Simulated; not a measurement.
**Stack of 2H-HfCl2 under 2H-MoSSe, shifted by two thirds of the diagonal in a perpendicular field**

Wanted: the out-of-plane response of the stack of 2H-HfCl2 under 2H-MoSSe, shifted by two thirds of the diagonal. A positive field points along +c.

Main program and level: unnamed code; plane-wave DFT, PBE-D3(BJ), built-in PAW.

### Step 1. Starting point

The cell holds 6 atoms: 2 Cl, 1 Hf, 1 Se, 1 Mo and 1 S. Its edges and angles: a = 3.405 Å, b = 3.405 Å, c = 51.002 Å, α = 90.0°, β = 90.0°, γ = 120.0°. Regions: layer 1: 2H-HfCl2, 3 atoms (2 Cl and 1 Hf); layer 2: 2H-MoSSe, 3 atoms (1 Se, 1 Mo and 1 S). Vacuum lies along c.

### Step 2. Relaxing the slab

The starting cell is a guess, so the in-plane lattice and the atoms are relaxed first, with the slab cut off from its images along the normal.

File input.yaml:

```yaml
crystal:
  lattice:
    - [3.40535, 0.0, 0.0]
    - [-1.702675, 2.9491196088, 0.0]
    - [0.0, 0.0, 51.001524836]
  atoms:
    - { symbol: Cl, position: [0.3333333333, 0.6666666667, 0.4019487665] }
    - { symbol: Hf, position: [0.0, 0.0, 0.4363443407] }
    - { symbol: Cl, position: [0.3333333333, 0.6666666667, 0.4707399149] }
    - { symbol: Se, position: [0.0, 0.0, 0.5315224113] }
    - { symbol: Mo, position: [0.6666666667, 0.3333333333, 0.566980674] }
    - { symbol: S, position: [0.0, 0.0, 0.5980512335] }
  periodic: [true, true, false]
kpoints:
  mp_grid: { grid: [12, 12, 1] }
hamiltonian:
  xc: pbe
  dispersion: d3bj
scf:
  occupations: { method: fermi_dirac, width: 0.05 }
  convergence: { dr2_threshold: 1.0e-09 }
relax:
  f_tol: 0.004
  max_steps: 90
  cell: {}
output:
  write_potential: true
  write_density: true
  volumetric_format: npy
```

Started as:

```console
$ dft run input.yaml --threads 2 --pin off --max-ram 4096MiB --backend cpu --events-out ev --progress --plain --runs-dir out
```

Numbers of over 12 decimals in the logs are rounded to 6 here.

Log:

```text
Warning: relax.cell: scf.convergence.dr2_threshold = 1e-9 eV is looser than the 1.49977129999e-10 eV advised for a relaxation that steers and ends on the stress (1e-10 eV for each atom of the cell: 6, times the square of relax.cell.stress_2d_tol = 0.05 N/m over 20.0 Å (the atoms' height at the walk's start and 5 Å past either face), 2.500e-2 GPa, over a crystal's default 0.05). What an SCF threshold leaves in a stress goes as its square root, and in the free energy as the threshold itself, and one threshold admits the most on a small cell: [figures from the program's tests cut] Set scf.convergence.dr2_threshold to 1.49977129999e-10 eV or tighter. [rest of the remark cut]
Engine: dft, x86_64-unknown-linux-gnu
Pseudopotentials: kind: paw
Pseudopotential: Cl, paw, valence charge 7, recommended cutoff 420 eV (normal), Cl.paw
Pseudopotential: Hf, paw, valence charge 26, recommended cutoff 420 eV (normal), Hf.paw
Pseudopotential: Se, paw, valence charge 16, recommended cutoff 420 eV (normal), Se.paw
Pseudopotential: Mo, paw, valence charge 14, recommended cutoff 420 eV (normal), Mo.paw
Pseudopotential: S, paw, valence charge 6, recommended cutoff 420 eV (normal), S.paw
Functional definition: PBE
  parameter kappa = 0.804
  parameter beta = 0.066725
  exchange = pbe_x(kappa = kappa, mu = beta*pi^2/3)
  correlation = pbe_c(beta = beta)
Crystal: 6 atoms, lattice volume = 512.197 Å³
Basis set: ecut = 420 eV, 10011 PW (Γ), exchange–correlation on 48×48×720 points (8 copies of the dense FFT grid, shifted against one another)
Bands: 46, of which v1, the nominal top of the filled ones, is band 38 counted from 1 (37 counted from 0)
Symmetry: 6 space group operations
Space group: P3m1 (ITA 156), of the structure as read, at distance tolerance 8.0e-5 Å
k-points: 19 of 144 (time reversal used)
Non-local potential: Cl, projectors of the file, l = 0: 2, l = 1: 2, l = 2: 2
Non-local potential: Hf, projectors of the file, l = 0: 3, l = 1: 2, l = 2: 2, l = 3: 3
Non-local potential: Se, projectors of the file, l = 0: 2, l = 1: 2, l = 2: 3, l = 3: 1
Non-local potential: Mo, projectors of the file, l = 0: 3, l = 1: 2, l = 2: 2, l = 3: 1
Non-local potential: S, projectors of the file, l = 0: 2, l = 1: 2, l = 2: 2
PAW form: soft (Blöchl's): semilocal exchange-correlation on the pseudo side does not see the compensation charge
PAW one-centre angular grid: Cl, 110 points (default); XC on 64 Gauss nodes
PAW one-centre angular grid: Hf, 590 points (default); XC on 64 Gauss nodes
PAW one-centre angular grid: Se, 590 points (default); XC on 64 Gauss nodes
PAW one-centre angular grid: Mo, 590 points (default); XC on 64 Gauss nodes
PAW one-centre angular grid: S, 110 points (default); XC on 64 Gauss nodes
Initial density: superposition of atomic densities (neutral atoms: chi_scale 0, normalization atom), corrected by the library's trained network
Initial wavefunctions: pseudopotential atomic-orbital guess
Functional: x = pbe(κ = 0.804, μ = 0.219515), c = pbe(β = 0.066725)
SCF iter   1: F=—  HF=-29215.644076 eV  |F-HF|=—  |Δ(HF+E_count)|=         —  Δρ=2.56e-3  dr2=1.45e-1  ethr=1.77e-3  ⟨swp⟩=15.8  Hψ=5378  notcnv=0
preconditioner: auto → Resta (q_TF=auto, 1.985 Å⁻¹)  ε∞=2.2  [insulator: Δε(μ)=0.732 eV  Ē_g=10.516 eV  σ=0.050 eV  W_gap=1.00  n_scr=32 (ndim 8)  ℏωp=11.6 eV  f_vac=0.738  D(μ)=0.00/eV (n_scr^D=0)  ε∞_Penn≈2.2  vacuum switching on, ρ_ref=8.0e-3 e/Å³]
SCF iter   2: F=—  HF=-29215.695034 eV  |F-HF|=—  |Δ(HF+E_count)|=   5.10e-2  Δρ=4.53e-3  dr2=1.57e0  ethr=1.91e-4  ⟨swp⟩=4.2  Hψ=2116  notcnv=0  defer=22  recentre
preconditioner: auto → LDOS  [metal: Δε(μ)=0.093 eV  Ē_g=10.358 eV  σ=0.050 eV  W_gap=0.43  n_scr=32 (ndim 8)  ℏωp=11.6 eV  f_vac=0.738  D(μ)=1.66/eV (n_scr^D=12)  β→1.0]
SCF iter   3: F=—  HF=-29215.643931 eV  |F-HF|=—  |Δ(HF+E_count)|=   5.11e-2  Δρ=1.91e-3  dr2=7.81e-2  ethr=1.91e-4  ⟨swp⟩=4.0  Hψ=1556  notcnv=0  defer=12
SCF iter   4: F=—  HF=-29215.644119 eV  |F-HF|=—  |Δ(HF+E_count)|=   1.88e-4  Δρ=1.01e-3  dr2=4.29e-2  ethr=1.03e-4  ⟨swp⟩=2.7  Hψ=1354  notcnv=0  defer=16
SCF iter   5: F=—  HF=-29215.641909 eV  |F-HF|=—  |Δ(HF+E_count)|=   2.21e-3  Δρ=3.69e-4  dr2=2.33e-3  ethr=5.64e-5  ⟨swp⟩=2.4  Hψ=1238  notcnv=0  defer=17
SCF iter   6: F=—  HF=-29215.641735 eV  |F-HF|=—  |Δ(HF+E_count)|=   1.74e-4  Δρ=1.94e-4  dr2=2.75e-4  ethr=3.07e-6  ⟨swp⟩=3.1  Hψ=1717  notcnv=0  defer=17
SCF iter   7: F=—  HF=-29215.641787 eV  |F-HF|=—  |Δ(HF+E_count)|=   5.23e-5  Δρ=1.61e-4  dr2=5.16e-4  ethr=3.62e-7  ⟨swp⟩=3.1  Hψ=2029  notcnv=0  defer=17
SCF iter   8: F=—  HF=-29215.641682 eV  |F-HF|=—  |Δ(HF+E_count)|=   1.05e-4  Δρ=4.70e-5  dr2=1.50e-5  ethr=3.62e-7  ⟨swp⟩=2.9  Hψ=1454  notcnv=0  defer=17
SCF iter   9: F=—  HF=-29215.641640 eV  |F-HF|=—  |Δ(HF+E_count)|=   4.24e-5  Δρ=2.11e-5  dr2=4.60e-6  ethr=1.97e-8  ⟨swp⟩=3.1  Hψ=2001  notcnv=0  defer=17
SCF iter  10: F=—  HF=-29215.641498 eV  |F-HF|=—  |Δ(HF+E_count)|=   1.42e-4  Δρ=7.96e-6  dr2=3.62e-7  ethr=6.05e-9  ⟨swp⟩=3.6  Hψ=1838  notcnv=0  defer=17
SCF iter  11: F=—  HF=-29215.641498 eV  |F-HF|=—  |Δ(HF+E_count)|=   2.85e-7  Δρ=2.97e-6  dr2=8.83e-8  ethr=4.76e-10  ⟨swp⟩=3.4  Hψ=1966  notcnv=0  defer=17
SCF iter  12: F=—  HF=-29215.641498 eV  |F-HF|=—  |Δ(HF+E_count)|=   6.58e-8  Δρ=9.37e-7  dr2=6.36e-9  ethr=1.16e-10  ⟨swp⟩=2.7  Hψ=1535  notcnv=0  defer=17
SCF iter  13: F=—  HF=-29215.641498 eV  |F-HF|=—  |Δ(HF+E_count)|=   7.90e-9  Δρ=3.63e-7  dr2=1.32e-9  ethr=8.37e-12  ⟨swp⟩=3.3  Hψ=1823  notcnv=0  defer=17
SCF iter  14: F=-29215.641498 eV  HF=-29215.641498 eV  |F-HF|=2.24e-9  |Δ(HF+E_count)|=   1.24e-9  Δρ=1.48e-7  dr2=8.09e-11  ethr=1.32e-12  ⟨swp⟩=11.2  Hψ=6368  notcnv=0
SCF 1 converged in 14 iterations: F = -29215.641498 eV  dr2 = 8.09e-11
  greatest PAW one-centre occupation: 1.000 electrons in one spin orbital (limit 2), on the Se atom at site 3 (counted from 0), in its partial waves of l = 2
relax step   1: F+E_penalty+E_count = -29215.64149838 eV  Δ(F+E_penalty+E_count) = +0.000e0 eV  max|allowed force component| = 2.087e0 eV/Å  Δτ_max = 0.0000 Å  P = -13.713 N/m  Ω = 512.197 Å³  fix = [c, alpha, beta]  reactions: c -0.000 N/m  (14 SCF iters, accepted)
Crystal: 6 atoms, lattice volume = 496.662 Å³
Basis set: ecut = 420 eV, 9831 PW (Γ), exchange–correlation on 48×48×720 points (8 copies of the dense FFT grid, shifted against one another)
Initial density: handed on by an earlier stage of this run
Initial wavefunctions: those handed on with the density
iter 1 solved again at ethr=2.92e-4 eV; its pass at ethr=3.10e-3 eV (dr2=2.22e-1 eV) is discarded
[...]
SCF 3 converged in 13 iterations: F = -29216.200443 eV  dr2 = 7.08e-11
relax step   3: F+E_penalty+E_count = -29216.20044298 eV  Δ(F+E_penalty+E_count) = -1.650e-1 eV  max|allowed force component| = 3.821e-1 eV/Å  Δτ_max = 0.1929 Å  P = +2.487 N/m  Ω = 459.986 Å³  energy of the carried Pulay correction = +1.329e-3 eV  fix = [c, alpha, beta]  reactions: c +0.000 N/m  (13 SCF iters, accepted)
[...]
relax step   4: F+E_penalty+E_count = -29216.22316418 eV  Δ(F+E_penalty+E_count) = -2.272e-2 eV  max|allowed force component| = 1.178e-1 eV/Å  Δτ_max = 0.1288 Å  P = -0.450 N/m  Ω = 470.775 Å³  energy of the carried Pulay correction = +1.043e-3 eV  fix = [c, alpha, beta]  reactions: c -0.000 N/m  (13 SCF iters, accepted)
[...]
relax step   5: F+E_penalty+E_count = -29216.22443885 eV  Δ(F+E_penalty+E_count) = -1.275e-3 eV  max|allowed force component| = 7.108e-2 eV/Å  Δτ_max = 0.0124 Å  P = -0.345 N/m  Ω = 470.641 Å³  energy of the carried Pulay correction = +1.046e-3 eV  fix = [c, alpha, beta]  reactions: c -0.000 N/m  (11 SCF iters, accepted)
[...]
relax step   6: F+E_penalty+E_count = -29216.22709235 eV  Δ(F+E_penalty+E_count) = -2.654e-3 eV  max|allowed force component| = 2.782e-2 eV/Å  Δτ_max = 0.0730 Å  P = -0.131 N/m  Ω = 470.385 Å³  energy of the carried Pulay correction = +1.053e-3 eV  fix = [c, alpha, beta]  reactions: c -0.000 N/m  (12 SCF iters, accepted)
[...]
relax step   7: F+E_penalty+E_count = -29216.22724827 eV  Δ(F+E_penalty+E_count) = -1.559e-4 eV  max|allowed force component| = 5.976e-3 eV/Å  Δτ_max = 0.0144 Å  P = +0.052 N/m  Ω = 469.774 Å³  energy of the carried Pulay correction = +1.069e-3 eV  fix = [c, alpha, beta]  reactions: c +0.000 N/m  (11 SCF iters, accepted)
[...]
relax step   8: F+E_penalty+E_count = -29216.22725534 eV  Δ(F+E_penalty+E_count) = -7.073e-6 eV  max|allowed force component| = 1.725e-3 eV/Å  Δτ_max = 0.0027 Å  P = -0.010 N/m  Ω = 469.971 Å³  energy of the carried Pulay correction = +1.064e-3 eV  fix = [c, alpha, beta]  reactions: c -0.000 N/m  (9 SCF iters, accepted)
Initial wavefunctions: pseudopotential atomic-orbital guess (no wavefunctions were taken with the density)
iter 1 solved again at ethr=8.86e-8 eV; its pass at ethr=3.10e-3 eV (dr2=6.73e-5 eV) is discarded
SCF iter   1: F=—  HF=-29216.226318 eV  |F-HF|=—  |Δ(HF+E_count)|=         —  Δρ=4.49e-5  dr2=1.27e-6  ethr=8.86e-8  ⟨swp⟩=6.9  Hψ=10358  notcnv=0
preconditioner: auto → LDOS  [insulator: Δε(μ)=0.218 eV  Ē_g=10.886 eV  σ=0.050 eV  W_gap=0.80  n_scr=32 (ndim 8)  ℏωp=12.1 eV  f_vac=0.740  D(μ)=0.11/eV (n_scr^D=2)  ε∞_Penn≈2.2  β→1.0]
SCF iter   2: F=—  HF=-29216.226120 eV  |F-HF|=—  |Δ(HF+E_count)|=   1.98e-4  Δρ=2.71e-5  dr2=2.64e-6  ethr=1.67e-9  ⟨swp⟩=4.1  Hψ=2567  notcnv=0
SCF iter   3: F=—  HF=-29216.226114 eV  |F-HF|=—  |Δ(HF+E_count)|=   5.24e-6  Δρ=1.08e-5  dr2=9.46e-7  ethr=1.67e-9  ⟨swp⟩=3.3  Hψ=1867  notcnv=0
SCF iter   4: F=—  HF=-29216.226114 eV  |F-HF|=—  |Δ(HF+E_count)|=   3.77e-7  Δρ=3.63e-6  dr2=2.93e-7  ethr=1.24e-9  ⟨swp⟩=3.1  Hψ=2055  notcnv=0
SCF iter   5: F=—  HF=-29216.226114 eV  |F-HF|=—  |Δ(HF+E_count)|=   5.81e-8  Δρ=1.10e-6  dr2=9.80e-9  ethr=3.85e-10  ⟨swp⟩=2.8  Hψ=1415  notcnv=0
SCF iter   6: F=—  HF=-29216.226114 eV  |F-HF|=—  |Δ(HF+E_count)|=   1.63e-9  Δρ=5.37e-7  dr2=2.45e-9  ethr=1.29e-11  ⟨swp⟩=3.3  Hψ=2079  notcnv=0
SCF iter   7: F=-29216.226114 eV  HF=-29216.226114 eV  |F-HF|=1.79e-9  |Δ(HF+E_count)|=  1.20e-10  Δρ=2.54e-7  dr2=4.69e-10  ethr=1.32e-12  ⟨swp⟩=15.9  Hψ=7566  notcnv=0
SCF 9 converged in 7 iterations: F = -29216.226114 eV  dr2 = 4.69e-10
relax step   9: F+E_penalty+E_count = -29216.22611395 eV  Δ(F+E_penalty+E_count) = +1.141e-3 eV  max|allowed force component| = 1.529e-3 eV/Å  Δτ_max = 0.0000 Å  P = -0.008 N/m  Ω = 469.971 Å³  fix = [c, alpha, beta]  reactions: c -0.000 N/m  stress off target by 8.04e-3 N/m on what of the cell is left free  SCF on the basis re-selected at this cell (its energy is not comparable with the rows above)  (7 SCF iters)
basis re-selected at this cell: Δ(F+E_penalty+E_count) = +1.141e-3 eV, ΔP = +0.002 N/m vs the last step (what re-selecting the basis moved, of the pressure what is left beyond the Pulay correction that the steps carried, after the strain that the cell walked since its last selection, with what the two solves' SCF thresholds leave and, on support functions, any second-order correction that the steps lacked; it is no m [...]
WARN: The output density's exchange-correlation potential varies sharply where the density is thin. Do not read a vacuum level from v_tot or v_xc, or from such a field of the output density. On a cell that repeats whose density bears no net charge and no dipole along the vacuum's axis use v_es (v_loc + v_h of the components); under efield.dipole_correction with no amplitude use v_es + v_field, which holds any externa [...]
SCF converged after 7 iterations
Free energy (F): -29216.226114 eV
Harris-Foulkes:  -29216.226114 eV  (|F-HF|=1.79e-9)
Internal energy: -29216.225026 eV  (E = F + TS)
E sigma→0 (E₀):  -29216.225570 eV
Entropy (-TS):   -0.001088 eV (-0.181 meV/atom)
Fermi energy:    -4.125413 eV
--- Per-component energies (eV) ---
  E_band       = -1899.029636
  E_kinetic    = 1415.834143
  E_local      = -521421.808994  (includes V_loc(G=0)·N_el)
  E_nonlocal   = -1612.087505
  E_hartree    = 259571.699281
  E_xc         = -900.514537
  E_vxc        = -927.166067  (∫ρ·V_xc dr)
  E_paw        = -13957.615667  (= ΣΔE_a)
  E_vpaw       = 1502.804833  (= ΣTr[D̂ρ^β])
  E_aug_tail   = -0.000377  (compensation charges beyond the density's cutoff)
  E_ewald      = 247690.206233
  E_disp       = -1.937605  (pairwise vdW)
  E_smearing   = -0.001088  (= −TS)
  E_closure    = -0.000000  (closes the sum)
  Σ components = -29216.226114   (vs F -29216.226114, Δ=0.00e0)
--- Forces (eV/Å), atoms counted from 1 ---
  atom   1  Cl     0.00000000    -0.00000000     0.00092793
  atom   2  Hf     0.00000000     0.00000000     0.00097181
  atom   3  Cl     0.00000000    -0.00000000    -0.00152956
  atom   4  Se     0.00000000    -0.00000000    -0.00056413
  atom   5  Mo     0.00000000     0.00000000     0.00045044
  atom   6  S     -0.00000000    -0.00000000    -0.00026009
  max |Σ_I F_I| component: 3.59e-6 eV/Å
--- 2D stress c σ (N/m, compression-positive) ---
       -0.008036      -0.000000      -0.000000
        0.000000      -0.008036      -0.000000
       -0.000000      -0.000000      -0.000000
  P = ½ c Tr σ = -0.0080 N/m
--- Band table (eV; the first three rows and the last of 19) ---
  k-point 0: bands = [... 34 lower, -6.7693, -6.7693, -5.5156, -5.1735, -2.8713, -2.8713, -2.7299, -2.7299, ... 4 higher]
  k-point 1: bands = [... 34 lower, -6.9025, -6.6064, -5.5255, -5.1868, -3.0263, -2.9036, -2.7578, -2.7411, ... 4 higher]
  k-point 2: bands = [... 34 lower, -7.1361, -6.5899, -5.7189, -5.2279, -3.4107, -3.1098, -2.9534, -2.8804, ... 4 higher]
  k-point 18: bands = [... 34 lower, -8.3715, -7.5768, -5.5351, -4.2311, -4.0131, -2.6595, -2.2491, -1.9872, ... 4 higher]
  the weakly bound empty levels are not read free of the cell's end (no_gap_told)
--- Relaxed structure (8 steps of the walk, 8 accepted, 1 SCFs on fresh bases) ---
  F+E_penalty+E_count = -29216.22611395 eV   max|allowed force component| = 1.529e-3 eV/Å   (the final SCF, on the basis selected at the relaxed cell)
  cell:  # Å, volume = 469.9707 Å³
    - [3.261959, -5.306540137313544e-18, 0]
    - [-1.630979, 2.824939, 0]
    - [0, 0, 51.001524836]
  atoms:
    - { symbol: Cl, position: [0.333333, 0.666667, 0.402530] }
    - { symbol: Hf, position: [-1.1182912502923777e-17, -1.8503717079240065e-17, 0.437038] }
    - { symbol: Cl, position: [0.333333, 0.666667, 0.471390] }
    - { symbol: Se, position: [-1.0124922821076e-17, -1.850371707924005e-17, 0.532852] }
    - { symbol: Mo, position: [0.666667, 0.333333, 0.566002] }
    - { symbol: S, position: [-1.611839196244922e-17, -1.8503717079240046e-17, 0.595776] }
```

Elapsed: 12 min, on 2 threads of AMD EPYC (Zen 3), shared host; peak memory 0.97 GiB; 21 min of CPU time.

This run has no spin polarisation, although Mo can carry a moment.

The steps of the relaxation:

```csv
step,energy less that of the first step (eV),largest force component (eV/Å),volume (Å³)
1,0.0000,2.0870,512.20
2,-0.3939,1.5922,496.66
3,-0.5589,0.3821,459.99
4,-0.5817,0.1178,470.78
5,-0.5829,0.0711,470.64
6,-0.5856,0.0278,470.39
7,-0.5857,0.0060,469.77
8,-0.5858,0.0017,469.97
9*,-0.5846,0.0015,469.97
```

Relaxation steps marked * repeat the geometry before them on a plane-wave basis chosen anew for their cell, so energy and pressure can jump there.

The run keeps the 6 symmetry operations that it works with, so distortions that break them were not tested.

```csv
cell as run,before,after,change
a (Å),3.405,3.262,-4.2 %
b (Å),3.405,3.262,-4.2 %
```

The atoms that moved most (Å, along periodic axes as changes of fractional coordinates times the final cell, across vacuum about the mean position):

```csv
atom,dx,dy,dz,length
S6,0.000,0.000,-0.116,0.116
Se4,0.000,0.000,0.068,0.068
Mo5,0.000,0.000,-0.050,0.050
Hf2,0.000,0.000,0.035,0.035
Cl3,0.000,0.000,0.033,0.033
Cl1,0.000,0.000,0.030,0.030
```

The relaxed structure:

```xyz
6
Lattice="3.2620 0.0000 0.0000 -1.6310 2.8249 0.0000 0.0000 0.0000 51.0015" Properties=species:S:1:pos:R:3
Cl    0.0000    1.8833   20.5296
Hf    0.0000    0.0000   22.2896
Cl    0.0000    1.8833   24.0416
Se    0.0000    0.0000   27.1763
Mo    1.6310    0.9416   28.8669
S     0.0000    0.0000   30.3855
```

Numbers from this step:

* energy at zero smearing: -29216.2256 eV

The lattice constant a goes from 3.405 to 3.262 Å.

[end of part 1 of 2]

[Logs are printed without paths, hosts, clocks, repeated set-up lines and the standing remarks that a program may print on its own settings, such as how far it seeks lower states.]

[Hosts, paths, dates, database ids (printed as entryN), source tags and the programs' standing remarks are cut or masked in the printed files.]

[Maps of the electrostatic potential energy from the program leave out the sawtooth potential of an applied field or a dipole correction, so their vacuum need not be flat; planar profiles and work functions include it.]
